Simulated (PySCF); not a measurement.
Gas-phase reaction: SnO₂ + SnCl₄ → 2 O + 2 SnCl₂

Energies from PySCF (xtb for GFN2), thermal terms from the rigid-rotor harmonic-oscillator model, ideal gas at 1 bar. † marks an energy on the PBE0/def2-TZVP geometry and frequencies; other levels use their own. MP2 and CCSD(T) freeze the core. Open shells (unrestricted): O (multiplicity 3, electronic degeneracy 9); the rest are closed-shell singlets. GFN2 has no spin-polarisation term. Spin-orbit splitting is ignored; it lowers the true energy and changes the entropy of O. B3LYP is the form with VWN-RPA correlation. Sn: scalar-relativistic def2 core potential, no spin-orbit coupling. SnO₂: computed as isolated molecules; such fragments, hydroxides, amides, oligomers or adducts are transient or little studied in the gas. MP2 isn't extrapolated to the basis-set limit; its ΔH°(298 K) is 533.8 kJ in def2-SVP and 609.8 kJ in def2-TZVPP. CCSD(T) isn't extrapolated to the basis-set limit; its ΔH°(298 K) is 425.1 kJ in def2-SVP and 515.8 kJ in def2-TZVPP. The harmonic model lacks anharmonicity and excited electronic states, which grow with temperature; levels with a mode under 35 cm⁻¹ are left out. Soft modes under 120 cm⁻¹ make the harmonic entropy rough for SnCl₄, SnCl₂. Warning, large T1 diagnostic: SnO₂ (CCSD(T)/def2-SVP†, CCSD(T)/def2-TZVPP†).

```tsv
level	ΔE electronic, kJ	ΔH°(298 K), kJ	ΔS°(298 K), J/K	ΔG°(600 K), kJ
B3LYP/def2-TZVP†	478	468	312	281
BLYP/def2-TZVP†	540	529	312	342
CCSD(T)/def2-SVP†	435	425	312	238
CCSD(T)/def2-TZVPP†	526	516	312	329
GFN2-xTB	1005	996	291	822
HF/def2-TZVP†	-15	-25	312	-212
MP2/def2-TZVPP†	620	610	312	423
PBE/def2-SVP	559	550	307	366
PBE/def2-TZVP†	603	593	312	406
ωB97M-V/def2-TZVP†	513	503	312	316
ωB97X-V/def2-TZVP†	529	519	312	332
```
ΔH° is lowest at HF/def2-TZVP† and highest at GFN2-xTB. No reference value is set beside these.
